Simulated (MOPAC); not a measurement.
A run for MOPAC: AM1 on C3H6O (SMILES CC(C)=O).

```
AM1 1SCF PRECISE CHARGE=0 THREADS=1
C3H6O

C     -1.26784185 1    -0.15269237 1     0.21511153 1
C     -0.01246816 1     0.63730249 1    -0.08273176 1
C      1.27378974 1    -0.15367897 1    -0.17561508 1
O     -0.03584272 1     1.83585232 1    -0.23785980 1
H     -1.43255246 1    -0.90382323 1    -0.56164410 1
H     -1.15928943 1    -0.69232392 1     1.15935529 1
H     -2.12492618 1     0.51429373 1     0.26863563 1
H      1.46433412 1    -0.67302975 1     0.76715232 1
H      1.19020434 1    -0.92167358 1    -0.94878796 1
H      2.10459259 1     0.50977329 1    -0.40361608 1
```

The log:

```
*******************************************************************************
 **                                                                           **
 **                              MOPAC v23.2.5                                **
 **                                                                           **
 *******************************************************************************
 ** MOPAC's Digital Object Identifier: https://doi.org/10.5281/zenodo.6511958 **
 **                                                                           **
 ** Please cite the open-source release paper for use of this MOPAC version:  **
 ** J. E. Moussa and J. J. P. Stewart (2026)                                  **
 ** MOPAC: An open-source semiempirical molecular orbital program             **
 ** J. Open Source Softw., 11(119), 8025, https://doi.org/10.21105/joss.08025 **
 *******************************************************************************

                              AM1 CALCULATION RESULTS

 *******************************************************************************
 *  AM1        - The AM1 Hamiltonian to be used
 *
 *
 *
 *                 CHARGE ON SYSTEM = 0
 *
 *
 *
 *  PRECISE    - TIGHTER CRITERIA TO BE USED
 *  1SCF       - DO 1 SCF AND THEN STOP
 *  THREADS=1  - MULTI-THREADING NOT USED
 *  T=         - A TIME OF 172800.0 SECONDS REQUESTED
 *  DUMP=N     - RESTART FILE WRITTEN EVERY 7200.0 SECONDS REQUESTED
 *******************************************************************************
AM1 1SCF PRECISE CHARGE=0 THREADS=1
 C3H6O

   ATOM   CHEMICAL          X               Y               Z
  NUMBER   SYMBOL      (ANGSTROMS)     (ANGSTROMS)     (ANGSTROMS)

     1       C         -1.26784185  *  -0.15269237  *   0.21511153  *
     2       C         -0.01246816  *   0.63730249  *  -0.08273176  *
     3       C          1.27378974  *  -0.15367897  *  -0.17561508  *
     4       O         -0.03584272  *   1.83585232  *  -0.23785980  *
     5       H         -1.43255246  *  -0.90382323  *  -0.56164410  *
     6       H         -1.15928943  *  -0.69232392  *   1.15935529  *
     7       H         -2.12492618  *   0.51429373  *   0.26863563  *
     8       H          1.46433412  *  -0.67302975  *   0.76715232  *
     9       H          1.19020434  *  -0.92167358  *  -0.94878796  *
    10       H          2.10459259  *   0.50977329  *  -0.40361608  *



          CARTESIAN COORDINATES

    NO.       ATOM           X           Y           Z

     1         C         -1.2678     -0.1527      0.2151
     2         C         -0.0125      0.6373     -0.0827
     3         C          1.2738     -0.1537     -0.1756
     4         O         -0.0358      1.8359     -0.2379
     5         H         -1.4326     -0.9038     -0.5616
     6         H         -1.1593     -0.6923      1.1594
     7         H         -2.1249      0.5143      0.2686
     8         H          1.4643     -0.6730      0.7672
     9         H          1.1902     -0.9217     -0.9488
    10         H          2.1046      0.5098     -0.4036

  H: (AM1): M.J.S. DEWAR ET AL, J. AM. CHEM. SOC. 107 3902-3909 (1985)
  C: (AM1): M.J.S. DEWAR ET AL, J. AM. CHEM. SOC. 107 3902-3909 (1985)
  O: (AM1): M.J.S. DEWAR ET AL, J. AM. CHEM. SOC. 107 3902-3909 (1985)

           Empirical Formula: C3 H6 O  =    10 atoms



      MOLECULAR POINT GROUP   :   C2v


      RHF CALCULATION, NO. OF DOUBLY OCCUPIED LEVELS = 12


 -------------------------------------------------------------------------------
 AM1 1SCF PRECISE CHARGE=0 THREADS=1
 C3H6O



     1SCF WAS SPECIFIED, SO BFGS WAS NOT USED
     SCF FIELD WAS ACHIEVED


                              AM1 CALCULATION
                                                       MOPAC v23.2.5 Linux




          FINAL HEAT OF FORMATION =        -46.29569 KCAL/MOL =    -193.70118 KJ/MOL


          COSMO AREA              =        100.96 SQUARE ANGSTROMS
          COSMO VOLUME            =         84.80 CUBIC ANGSTROMS

          IONIZATION POTENTIAL    =         10.633800 EV
          HOMO LUMO ENERGIES (EV) =        -10.634  0.991
          NO. OF FILLED LEVELS    =         12
          MOLECULAR WEIGHT        =         58.0798         POINT GROUP:  C2v

          MOLECULAR DIMENSIONS (Angstroms)

            Atom       Atom       Distance
            H    10    H     7     4.28261
            H     9    O     4     2.80286
            H     8    H     5     1.69512


          SCF CALCULATIONS        =          1





   ATOM   CHEMICAL          X               Y               Z
  NUMBER   SYMBOL      (ANGSTROMS)     (ANGSTROMS)     (ANGSTROMS)

     1       C         -1.26784185  *  -0.15269237  *   0.21511153  *
     2       C         -0.01246816  *   0.63730249  *  -0.08273176  *
     3       C          1.27378974  *  -0.15367897  *  -0.17561508  *
     4       O         -0.03584272  *   1.83585232  *  -0.23785980  *
     5       H         -1.43255246  *  -0.90382323  *  -0.56164410  *
     6       H         -1.15928943  *  -0.69232392  *   1.15935529  *
     7       H         -2.12492618  *   0.51429373  *   0.26863563  *
     8       H          1.46433412  *  -0.67302975  *   0.76715232  *
     9       H          1.19020434  *  -0.92167358  *  -0.94878796  *
    10       H          2.10459259  *   0.50977329  *  -0.40361608  *

                             CARTESIAN COORDINATES

   1    C       -1.267841850    -0.152692370     0.215111530
   2    C       -0.012468160     0.637302490    -0.082731760
   3    C        1.273789740    -0.153678970    -0.175615080
   4    O       -0.035842720     1.835852320    -0.237859800
   5    H       -1.432552460    -0.903823230    -0.561644100
   6    H       -1.159289430    -0.692323920     1.159355290
   7    H       -2.124926180     0.514293730     0.268635630
   8    H        1.464334120    -0.673029750     0.767152320
   9    H        1.190204340    -0.921673580    -0.948787960
  10    H        2.104592590     0.509773290    -0.403616080


           Empirical Formula: C3 H6 O  =    10 atoms



      MOLECULAR POINT GROUP   :   C2v


                  EIGENVALUES
 -39.94580 -32.53609 -29.06301 -20.78857 -16.47219 -16.18161 -16.16652 -13.63004
 -13.61404 -13.25168 -12.93605 -10.63380   0.99092   3.13595   3.91730   4.03460
   4.09000   4.27457   4.41898   4.71881   4.97044   6.54275


              NET ATOMIC CHARGES AND DIPOLE CONTRIBUTIONS

  ATOM NO.   TYPE          CHARGE      No. of ELECS.   s-Pop       p-Pop
    1          C          -0.270074        4.2701     1.22492     3.04516
    2          C           0.227603        3.7724     1.24221     2.53019
    3          C          -0.270083        4.2701     1.22493     3.04515
    4          O          -0.280602        6.2806     1.90501     4.37560
    5          H           0.096095        0.9039     0.90390
    6          H           0.095911        0.9041     0.90409
    7          H           0.104566        0.8954     0.89543
    8          H           0.096106        0.9039     0.90389
    9          H           0.095904        0.9041     0.90410
   10          H           0.104572        0.8954     0.89543
 DIPOLE           X         Y         Z       TOTAL
 POINT-CHG.     0.046    -2.337     0.303     2.357
 HYBRID         0.008    -0.395     0.051     0.398
 SUM            0.053    -2.732     0.354     2.755


          ATOMIC ORBITAL ELECTRON POPULATIONS

     Atom    s        px        py        pz
    1  C   1.22492   0.99080   1.02004   1.03432
    2  C   1.24221   0.91082   0.89482   0.72454
    3  C   1.22493   0.98773   1.01989   1.03753
    4  O   1.90501   1.88057   1.15138   1.34364
    5  H   0.90390
    6  H   0.90409
    7  H   0.89543
    8  H   0.90389
    9  H   0.90410
   10  H   0.89543

 **********************
 *                    *
 * JOB ENDED NORMALLY *
 *                    *
 **********************




 == MOPAC DONE ==
```

The run finished.

Cost: roughly 0.020 core-seconds.
